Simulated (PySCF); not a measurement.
Gas-phase reaction: 2 TiO₂ + 4 NH + 4 H₂ ⇌ Ti(NH₂)₄ + Ti(OH)₄

Energies from PySCF, thermal terms from the rigid-rotor harmonic-oscillator model, ideal gas at 1 bar. † marks an energy on the PBE0/def2-TZVP geometry and frequencies; other levels use their own. MP2 freezes the core. 6-31G* has spherical d functions here. Open shells (unrestricted): NH (multiplicity 3); the rest are closed-shell singlets. Ti(NH₂)₄, Ti(OH)₄: computed as isolated molecules; such fragments, hydroxides, amides, oligomers or adducts are transient or little studied in the gas. MP2 isn't extrapolated to the basis-set limit.

```json
[
 {"level": "HF/6-31G*", "ΔH°(298 K), kJ": "-1816"},
 {"level": "HF/def2-TZVP†", "ΔH°(298 K), kJ": "-1933"},
 {"level": "MP2/def2-SVP†", "ΔH°(298 K), kJ": "-2140"},
 {"level": "PBE/def2-SVP", "ΔH°(298 K), kJ": "?"},
 {"level": "PBE/def2-TZVP†", "ΔH°(298 K), kJ": "?"},
 {"level": "PBE0/def2-SVP†", "ΔH°(298 K), kJ": "-2408"},
 {"level": "LDA/def2-TZVP†", "ΔH°(298 K), kJ": "?"},
 {"level": "ωB97X-V/def2-TZVP†", "ΔH°(298 K), kJ": "?"}
]
```

### Question
Complete the blanks.

### Answer

- PBE/def2-SVP, ΔH°(298 K), kJ: -2397
- PBE/def2-TZVP†, ΔH°(298 K), kJ: -2355
- LDA/def2-TZVP†, ΔH°(298 K), kJ: -2842
- ωB97X-V/def2-TZVP†, ΔH°(298 K), kJ: -2408
